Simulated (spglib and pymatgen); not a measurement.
Na$_{2}$CaP$_{2}$O$_{7}$: triclinic, a = 5.4668 Å, b = 7.1798 Å, c = 8.9288 Å, α = 69.39°, β = 89.13°, γ = 88.90°.

**Question.** Compute d for (3 -2 0) and (3 -2 3) and their interplanar angle.

**Answer.** d(3 -2 0) = 1.592 Å, d(3 -2 3) = 1.296 Å, angle between normals 27.4°; both lie in the zone [-2 -3 0].

**Question.** Compute d for (230) and (032) and their interplanar angle.

**Answer.** d(230) = 1.745 Å, d(032) = 2.348 Å, angle between normals 49.5°; both lie in the zone [3 -2 3].

**Question.** Give the spacings of the planes (3 3 -2) and (-1 3 -2) and the angle between them.

**Answer.** d(3 3 -2) = 1.262 Å, d(-1 3 -2) = 1.651 Å, angle between normals 61.4°; both lie in the zone [023].

Structure: Materials Project mp-561260, relaxed with DFT. By spglib and pymatgen, symprec 0.01 Å.
